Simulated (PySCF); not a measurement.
PySCF job for BH3Na, SMILES [BH3-][Na], charge -1, B3LYP/pcJ-1. The structure is a stationary point at B3LYP-D3(BJ)/def2-TZVPD.

```python
import numpy as np
from pyscf import gto, scf, dft
from pyscf.prop.ssc import rks as ssc

mol = gto.M(
    atom='''
    B     0.00000000    0.00000000   -1.70294865
    Na   -0.00000000    0.00000000    1.25974785
    H     1.03671611   -0.59854832   -1.78082772
    H    -0.00000001    1.19709665   -1.78082772
    H    -1.03671611   -0.59854833   -1.78082772
    ''',
    basis='pcJ-1',
    charge=-1,
    spin=0,
    max_memory=1600,
    verbose=3,
)
mf = dft.RKS(mol, xc='b3lyp')
mf.grids.level = 3
mf.conv_tol = 1e-10
mf.max_cycle = 100
mf.kernel()
j = ssc.SSC(mf)
j.with_fcsd = True
j.max_cycle_cphf = 80
j.conv_tol = 1e-7
e11 = j.kernel()
```

Log of the run:

```
converged SCF energy = -187.241495953368
Reduced spin-spin coupling constant K (Hz)
               #0        #1        #2        #3        #4
        0 B    0.00000
        1 Na -14.81311   0.00000
        2 H   12.35651   9.37778   0.00000
        3 H   12.35633   9.37933   0.48701   0.00000
        4 H   12.35619   9.37928   0.48704   0.48703   0.00000
Spin-spin coupling constant J (Hz)
               #0        #1        #2        #3        #4
        0 B    0.00000
        1 Na -39.25235   0.00000
        2 H  123.71314  77.43797   0.00000
        3 H  123.71135  77.45076  15.19471   0.00000
        4 H  123.70995  77.45033  15.19573  15.19544   0.00000
```

The calculation finished and met its thresholds.

Cost: around 22 core-seconds (rough).
